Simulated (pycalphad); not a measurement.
CALPHAD calculation (pycalphad, COST 507 light-alloy database (1999)), 1 atm. The database dates from 1999; later assessments differ in places, in temperatures and in the compounds included. Kinetics are ignored, which matters at the lower temperatures.

Question: How does the equilibrium phase assembly of Ti-0.92Al (at.%) change on cooling from 1827 °C to 252 °C?

Answer: 
```
T (°C)  phases above  phases below
------  ------------  ------------
1671.0        liquid  bcc + liquid
1670.6  bcc + liquid           bcc
896.4            bcc     bcc + hcp
891.1      bcc + hcp           hcp
```
Changes were sought between steps of 75 K, so a narrower field can be missed.
